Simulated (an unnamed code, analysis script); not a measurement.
**Interlayer exchange in a Co/Mo/Co(001) trilayer**

Wanted: sign and size of the coupling across the spacer of a Co/Mo/Co(001) trilayer, layer by layer.

Method: PBE, PAW set soft_1, in the unnamed code.

## Step 1: The starting structure

The cell holds 7 atoms: 6 Co and 1 Mo. Cell: a = 3.147 Å, b = 3.147 Å, c = 20.168 Å, α = 90.0°, β = 90.0°, γ = 90.0°. Layers stacked with the in-plane spacing of Mo at its bulk volume, at distances that keep each element's bulk volume an atom, 13 Å of vacuum. Vacuum lies along c.

## Step 2: The first member, parallel

The two films are started parallel, and then antiparallel in the same cell and on the same mesh, so that the energies can be subtracted.

input.yaml reads:

```yaml
crystal:
  lattice:
    - [3.14683, 0.0, 0.0]
    - [0.0, 3.14683, 0.0]
    - [0.0, 0.0, 20.167835]
  atoms:
    - { symbol: Co, position: [0.0, 0.0, 0.322295], spin: 1.8 }
    - { symbol: Co, position: [0.5, 0.5, 0.377774], spin: 1.8 }
    - { symbol: Co, position: [0.0, 0.0, 0.433253], spin: 1.8 }
    - { symbol: Mo, position: [0.5, 0.5, 0.5] }
    - { symbol: Co, position: [0.0, 0.0, 0.566747], spin: 1.8 }
    - { symbol: Co, position: [0.5, 0.5, 0.622226], spin: 1.8 }
    - { symbol: Co, position: [0.0, 0.0, 0.677705], spin: 1.8 }
magnetization:
  spin_polarized: true
kpoints:
  mp_grid: { grid: [19, 19, 1] }
hamiltonian:
  xc: pbe
  pseudopotentials: { kind: paw, paw: { folder: soft_1 } }
scf:
  occupations: { method: fermi_dirac, width: 0.05 }
  max_iter: 120
  convergence: { dr2_threshold: 1.0e-08 }
  lower_state_search: "off"
```

Command:

```bash
$ dft run input.yaml --threads 2 --pin off --max-ram 5120MiB --backend cpu --events-out ev --progress --plain --runs-dir out
```

Numbers of over 12 decimals in the logs are rounded to 6 here.

The program printed:

```text
Engine: dft, aarch64-unknown-linux-gnu
Pseudopotentials: kind: paw
Pseudopotential: Co, paw, valence charge 17, recommended cutoff 420 eV (normal), soft_1/Co.paw
Pseudopotential: Mo, paw, valence charge 14, recommended cutoff 420 eV (normal), soft_1/Mo.paw
Functional definition: PBE
  parameter kappa = 0.804
  parameter beta = 0.066725
  exchange = pbe_x(kappa = kappa, mu = beta*pi^2/3)
  correlation = pbe_c(beta = beta)
Crystal: 7 atoms, lattice volume = 199.713 Å³
Basis set: ecut = 420 eV, 3923 PW (Γ)
Bands: 77, of which v1, the nominal top of the filled ones, is band 58 counted from 1 (57 counted from 0)
Symmetry: 16 space group operations
Space group: P4/mmm (ITA 123), of the structure as read, at distance tolerance 5.8e-5 Å
Magnetic group: BNS 123.339 (UNI 999), of the structure as read, at distance tolerance 5.8e-5 Å
k-points: 55 of 361
Non-local potential: Co, projectors of the file, l = 0: 3, l = 1: 2, l = 2: 3, l = 3: 1
Non-local potential: Mo, projectors of the file, l = 0: 3, l = 1: 2, l = 2: 2, l = 3: 1
PAW form: soft (Blöchl's): semilocal exchange-correlation on the pseudo side does not see the compensation charge
PAW one-centre angular grid: Co, 590 points (default); XC on 64 Gauss nodes
PAW one-centre angular grid: Mo, 590 points (default); XC on 64 Gauss nodes
Initial density: superposition of atomic densities (neutral atoms: chi_scale 0, normalization atom)
Starting moments: Σ|m| = 10.8 μB on 6 of 7 sites
Initial wavefunctions: pseudopotential atomic-orbital guess
Functional: x = pbe(κ = 0.804, μ = 0.219515), c = pbe(β = 0.066725)
SCF iter   1: F=—  HF=-35715.174318 eV  |F-HF|=—  |Δ(HF+E_count)|=         —  Δρ=1.42e-1 (↑4.91e-2 ↓1.42e-1)  dr2=8.17e1  dr2_m=8.70e0  M=7.089 μB ∫|m|=8.002 μB  β_m=0.30  ethr=3.10e-3  ⟨swp⟩=8.6  Hψ=40092  notcnv=0  defer=107
preconditioner: auto → LDOS  [metal: Δε(μ)=0.008 eV  Ē_g=7.161 eV  σ=0.050 eV  W_gap=0.04  n_scr=50 (ndim 8)  ℏωp=20.4 eV  f_vac=0.502  D(μ)=6.58/eV (n_scr^D=50)]
spin=Collinear: LDOS preconditioning applied to the charge; magnetization (m = ρ↑ − ρ↓) channel mixes plain (no charge-response kernel on spin).
SCF iter   2: F=—  HF=-35708.812205 eV  |F-HF|=—  |Δ(HF+E_count)|=    6.36e0  Δρ=4.18e-2 (↑2.23e-2 ↓4.18e-2)  dr2=9.56e0  dr2_m=1.18e0  M=8.079 μB ∫|m|=8.929 μB  β_m=0.30  ethr=3.10e-3  ⟨swp⟩=3.0  Hψ=15739  notcnv=0  defer=804
SCF iter   3: F=—  HF=-35708.082030 eV  |F-HF|=—  |Δ(HF+E_count)|=   7.30e-1  Δρ=1.50e-2 (↑1.30e-2 ↓1.50e-2)  dr2=5.03e-1  dr2_m=2.26e-1  M=8.985 μB ∫|m|=9.636 μB  β_m=1.00  ethr=3.10e-3  ⟨swp⟩=2.7  Hψ=12672  notcnv=0  defer=778
[...]
SCF iter  26: F=—  HF=-35708.423660 eV  |F-HF|=—  |Δ(HF+E_count)|=   5.36e-6  Δρ=9.35e-5 (↑1.46e-5 ↓9.35e-5)  dr2=1.73e-5  dr2_m=4.03e-6  M=9.900 μB ∫|m|=10.772 μB  β_m=0.93  ethr=1.06e-8  ⟨swp⟩=2.1  Hψ=11682  notcnv=0  defer=603
SCF iter  27: F=—  HF=-35708.423665 eV  |F-HF|=—  |Δ(HF+E_count)|=   4.75e-6  Δρ=1.05e-4 (↑2.77e-5 ↓1.05e-4)  dr2=2.88e-5  dr2_m=2.91e-6  M=9.900 μB ∫|m|=10.773 μB  β_m=0.81  ethr=1.06e-8  ⟨swp⟩=1.6  Hψ=8494  notcnv=0  defer=603
SCF iter  28: F=—  HF=-35708.423662 eV  |F-HF|=—  |Δ(HF+E_count)|=   2.82e-6  Δρ=2.80e-5 (↑1.24e-5 ↓2.80e-5)  dr2=2.14e-6  dr2_m=1.60e-7  M=9.901 μB ∫|m|=10.773 μB  β_m=0.66  ethr=1.06e-8  ⟨swp⟩=1.9  Hψ=9247  notcnv=0  defer=603
SCF iter  29: F=—  HF=-35708.423795 eV  |F-HF|=—  |Δ(HF+E_count)|=   1.33e-4  Δρ=1.06e-5 (↑5.95e-6 ↓1.06e-5)  dr2=4.62e-7  dr2_m=1.79e-8  M=9.900 μB ∫|m|=10.773 μB  β_m=0.58  ethr=1.84e-9  ⟨swp⟩=2.0  Hψ=11228  notcnv=0  defer=603
iter 30 met the thresholds in force, and the SCF goes on: an eigenvalue changes by 0.57 meV, over its tolerance of 0.16 meV (output.eigenvalues, Limitations)
SCF iter  30: F=-35708.423795 eV  HF=-35708.423795 eV  |F-HF|=2.68e-8  |Δ(HF+E_count)|=   1.43e-8  Δρ=2.92e-6 (↑1.54e-6 ↓2.92e-6)  dr2=5.65e-9  dr2_m=8.13e-9  M=9.901 μB ∫|m|=10.773 μB  β_m=0.79  ethr=8.62e-12  ⟨swp⟩=3.0  Hψ=27327  notcnv=0
SCF iter  31: F=-35708.423795 eV  HF=-35708.423795 eV  |F-HF|=2.30e-8  |Δ(HF+E_count)|=   3.80e-8  Δρ=2.37e-6 (↑1.85e-6 ↓2.37e-6)  dr2=2.18e-8  dr2_m=1.07e-9  M=9.901 μB ∫|m|=10.773 μB  β_m=0.71  ethr=4.87e-12  ⟨swp⟩=2.3  Hψ=14134  notcnv=0  defer=603
SCF iter  32: F=-35708.423795 eV  HF=-35708.423795 eV  |F-HF|=0.00e0  |Δ(HF+E_count)|=   4.02e-9  Δρ=8.16e-7 (↑4.81e-7 ↓8.16e-7)  dr2=1.82e-9  dr2_m=2.42e-10  M=9.901 μB ∫|m|=10.773 μB  ethr=4.87e-12  ⟨swp⟩=1.5  Hψ=22988  notcnv=0
SCF 1 converged in 32 iterations: F = -35708.423795 eV  dr2 = 1.82e-9
[...]
SCF converged after 32 iterations
an eigenvalue changed by more than its tolerance at an iteration that met the thresholds in force, so the SCF went on 1 time: the last check found none over its tolerance
Magnetization: 9.9005 μB (62.9503 up, 53.0497 down)
Absolute magnetization: 10.7952 μB (∫|ρ↑−ρ↓|, with the PAW one-centre terms)
Spin contamination: 0.2828 ħ² per cell (⟨S²⟩ above its minimum at these occupations)
Per-site moments (μB) at R_I (Å): [(1.949772, 0.923085), (1.614286, 1.016826), (1.389804, 0.923085), (-0.053493, 1.016826), (1.389804, 0.923085), (1.614286, 1.016826), (1.949772, 0.923085)]
Free energy (F): -35708.423795 eV
Harris-Foulkes:  -35708.423795 eV  (|F-HF|=0.00e0)
Internal energy: -35708.331513 eV  (E = F + TS)
E sigma→0 (E₀):  -35708.377654 eV
Entropy (-TS):   -0.092282 eV (-13.183 meV/atom)
Fermi energy:    5.403813 eV
--- Per-component energies (eV) ---
  E_band       = -3097.922313
  E_kinetic    = 2164.076664
  E_local      = -154191.096455  (includes V_loc(G=0)·N_el)
  E_nonlocal   = 2764.151635
  E_hartree    = 75291.898302
  E_xc         = -721.880140
  E_vxc        = -921.322237  (∫ρ·V_xc dr)
  E_paw        = -12648.161210  (= ΣΔE_a)
  E_vpaw       = -3497.523522  (= ΣTr[D̂ρ^β])
  E_aug_tail   = -0.000016  (compensation charges beyond the density's cutoff)
  E_ewald      = 51632.679706
  E_smearing   = -0.092282  (= −TS)
  E_closure    = 0.000000  (closes the sum)
  Σ components = -35708.423795   (vs F -35708.423795, Δ=0.00e0)
```

Elapsed: 1.9 min, on 2 threads of Arm Neoverse V1, shared host; peak memory 1.2 GiB; 3.7 min of CPU time.

## Step 3: The first member, antiparallel

input.yaml, the sections that differ from step 2:

```yaml
crystal:
  lattice:
    - [3.14683, 0.0, 0.0]
    - [0.0, 3.14683, 0.0]
    - [0.0, 0.0, 20.167835]
  atoms:
    - { symbol: Co, position: [0.0, 0.0, 0.322295], spin: 1.8 }
    - { symbol: Co, position: [0.5, 0.5, 0.377774], spin: 1.8 }
    - { symbol: Co, position: [0.0, 0.0, 0.433253], spin: 1.8 }
    - { symbol: Mo, position: [0.5, 0.5, 0.5] }
    - { symbol: Co, position: [0.0, 0.0, 0.566747], spin: -1.8 }
    - { symbol: Co, position: [0.5, 0.5, 0.622226], spin: -1.8 }
    - { symbol: Co, position: [0.0, 0.0, 0.677705], spin: -1.8 }
# magnetization, kpoints, hamiltonian, scf: as in step 2
```

The program printed:

```text
[...]
Crystal: 7 atoms, lattice volume = 199.713 Å³
Basis set: ecut = 420 eV, 3923 PW (Γ)
Bands: 77, of which v1, the nominal top of the filled ones, is band 58 counted from 1 (57 counted from 0)
Symmetry: 8 space group operations
[...]
k-points: 55 of 361
[...]
Starting moments: Σ|m| = 10.8 μB on 6 of 7 sites
[...]
Per-site moments (μB) at R_I (Å): [(1.946000, 0.923085), (1.741441, 1.016826), (1.395239, 0.923085), (-8.905369970167824e-7, 1.016826), (-1.395234, 0.923085), (-1.741444, 1.016826), (-1.945993, 0.923085)]
Free energy (F): -35708.560467 eV
[...]
Internal energy: -35708.484412 eV  (E = F + TS)
E sigma→0 (E₀):  -35708.522440 eV
Entropy (-TS):   -0.076055 eV (-10.865 meV/atom)
Fermi energy:    5.443365 eV
[...]
[key lines of the parts left out:]
SCF converged after 37 iterations
Magnetization: 0.0000 μB (58.0000 up, 58.0000 down)
```

Elapsed: 4.6 min, on 2 threads; peak memory 1.3 GiB; 9.1 min of CPU time.

The energy lies 137 meV below that of the step before.

## Step 4: The series

The other members add atomic layers on the same lattice, unrelaxed. With E = −J A m₁·m₂ for unit vectors and the area A = 9.902 Å², J = (E_antiparallel − E_parallel)/2A, and 1 meV/Å² is 16.02 mJ/m²; J > 0 favours parallel films.

```csv
layers of Mo,stack,E_AP − E_P (meV),J (mJ/m²),the same difference at zero smearing (meV),"net moment, parallel (μB)"
1,Co3/Mo1/Co3,-136.67,-111,-144.79,9.90
2,Co3/Mo2/Co3,-3.36,-2.71,1.57,10.13
3,Co3/Mo3/Co3,17.77,14.4,15.53,9.55
4,Co3/Mo4/Co3,18.04,14.6,23.74,10.33
5,Co3/Mo5/Co3,-0.40,-0.323,-2.94,10.11
```

Energies are free energies at a smearing of 0.05 eV; the fifth column extrapolates them to zero smearing.

## Step 5: What came out

| Property | Result |
| --- | --- |
| J of Co3/Mo1/Co3 | -111 mJ/m² |
| J of Co3/Mo2/Co3 | -2.71 mJ/m² |
| J of Co3/Mo3/Co3 | 14.4 mJ/m² |
| antiparallel at | 1 spacer layers |

In words: The films couple antiparallel at 1 layers of Mo. The strongest coupling, -111 mJ/m², stands at 1. The sign changes 1 time among the points over 1 meV in both columns; no second mesh tests them. At 2 and 5 the difference is under 1 meV in one of the two columns or changes sign between them, so its sign is not settled. All points stand on one mesh and one smearing. Roughness, intermixing and temperature make measured couplings usually far weaker. Only collinear alignments in a 1×1 cell were run, without spin–orbit coupling. All layers keep the spacer's lattice and its square stacking, whatever the magnetic metal's own structure. The atoms were not relaxed. In doubt: the program's search for lower states was switched off, so that the typed alignment is kept; lower states may exist.

[Logs and program files are shortened in this print: banners, set-up blocks, solver, clock and traceback lines can be left out without a mark of their own.]

[Logs are printed without paths, hosts, clocks, repeated set-up lines and the standing remarks that a program may print on its own settings, such as how far it seeks lower states.]

[Hosts, paths, dates, database ids (printed as entryN), source tags and the programs' standing remarks are cut or masked in the printed files.]
